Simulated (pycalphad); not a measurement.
CALPHAD calculation (pycalphad, COST 507 light-alloy database (1999)), 1 atm. These are 1990s assessments: newer ones move some temperatures and phases. Kinetics are ignored, which matters at the lower temperatures.

Molar enthalpy of Mn-0.3945Al (wt.%) in equilibrium (SER reference):

```tsv
T (K)	H (kJ/mol)	phases
1650	68.58	liquid
1570	64.75	liquid
1530	62.83	liquid
1490	48.02	bcc
1450	46.20	bcc
1410	42.45	fcc
1330	36.82	β-Mn
1250	33.63	β-Mn
1170	30.53	β-Mn
1090	27.49	β-Mn
1010	24.54	β-Mn
930	19.46	α-Mn
850	16.56	α-Mn
770	13.75	α-Mn
690	11.04	α-Mn
610	8.43	α-Mn
530	5.92	α-Mn
```

Cooling from 1530 K to 1490 K, across the freezing range, releases 14.8 kJ/mol, or 271 J/g. The slope is 48 J/(mol K) in the liquid and 45 J/(mol K) just below the solidus, where it includes any heat of precipitation. Liquidus 1526 K, solidus 1523 K. Changes were sought between steps of 40 K, so a narrower field can be missed.
